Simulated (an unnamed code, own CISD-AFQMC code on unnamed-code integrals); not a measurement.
HOS, SMILES `O[S+]` (lower triplet) (charge 1, multiplicity 3). This triplet lies 0.54 eV below the relaxed singlet at the level composite: frozen-core CCSD(T) with HF/cc-pV5Z and the correlation energy extrapolated as X^-3 from cc-pVQZ and cc-pV5Z, plus CCSDT(Q) minus CCSD(T) in cc-pVDZ // B3LYP-D3(BJ)/def2-TZVP (unnamed code).

Cartesian coordinates (Å):
```xyz
3

O     -0.2396     0.3632     0.0000
S      1.2304    -0.0871     0.0000
H     -0.9908    -0.2760     0.0000
```
Charge +1, spin multiplicity 3.

Frozen-core correlation energies in cc-pVDZ at a geometry from B3LYP-D3(BJ)/def2-TZVP, on an HF energy of -472.61409 Ha (<S^2> = 2.02). Wave-function levels are from the unnamed code, the walk from an own CISD-AFQMC code on the unnamed code integrals (time step 0.005/Ha, trial state from CCSD amplitudes, largest double 0.04).

| level | correlation energy (mHa) |
|---|---|
| MP2 | -280.4 |
| CCSD | -300.4 |
| CCSD(T) | -308.6 |
| CCSDT(Q) | -310.3 |

Q: What correlation energy does phaseless AFQMC give, and where does it lie among these levels?

A: -310.3 ± 0.4 mHa (one standard error). AFQMC minus each level: MP2 -29.8 mHa, CCSD -9.9 mHa, CCSD(T) -1.7 mHa, CCSDT(Q) -0.0 mHa.
